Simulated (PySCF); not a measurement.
Gas-phase reaction: 2 SiH4 + O2 = 2 H3SiOH

Method: PySCF energies plus ideal-gas RRHO corrections (1 bar). † marks an energy on the PBE0/def2-TZVP geometry and frequencies; other levels use their own. MP2 freezes the core. Open shells (unrestricted): O2 (multiplicity 3); the rest are closed-shell singlets. H3SiOH: computed as isolated molecules; such fragments, hydroxides, amides, oligomers or adducts are transient or little studied in the gas. MP2 isn't extrapolated to the basis-set limit.

MP2/def2-SVP† gives ΔH°(298 K) = -556 kJ.

Task: What do MP2/def2-TZVPP†, HF/def2-TZVP†, PBE/def2-SVP give?

Result: MP2/def2-TZVPP†: -646 kJ; HF/def2-TZVP†: -542 kJ; PBE/def2-SVP: -499 kJ. For scale, ΔH°(298 K) is -556 kJ at this level, -602 kJ at ωB97M-V/def2-TZVP†, and runs from -856 to -483 kJ over the 20 levels computed.
